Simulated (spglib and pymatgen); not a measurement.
## K3NbHOF7 in C2/c

Space group C2/c (No. 15); a = 8.8832 Å, b = 14.3666 Å, c = 7.0035 Å, α = 90.00°, β = 93.65°, γ = 90.00°

| atom | site | symmetry | x | y | z |
|---|---|---|---|---|---|
| K | 4e | 2 | 0.0000 | 0.6594 | 0.2500 |
| K | 8f | 1 | 0.2706 | 0.4035 | 0.2856 |
| Nb | 4e | 2 | 0.0000 | 0.1658 | 0.2500 |
| H | 4b | -1 | 0.0000 | 0.5000 | 0.0000 |
| O | 4e | 2 | 0.0000 | 0.0412 | 0.2500 |
| F | 4e | 2 | 0.0000 | 0.3131 | 0.2500 |
| F | 8f | 1 | 0.2165 | 0.1821 | 0.3355 |
| F | 8f | 1 | 0.4523 | 0.3183 | 0.0243 |
| F | 8f | 1 | 0.3799 | 0.0259 | 0.0212 |

Q: Do the factor-group analysis of the Γ-point phonons.

A: Point group 2/m, 26 atoms in the primitive cell, 78 modes. Γ = 16Ag + 20Bg + 19Au + 23Bu. Acoustic: Au + 2Bu. IR active: 18Au + 21Bu. Raman active: 16Ag + 20Bg. Silent: none. (Labels as in phonopy's character tables, standard setting.)

Coordinates from mp-696651 of the Materials Project (computed, not measured). Worked out with spglib and pymatgen to 0.01 Å.
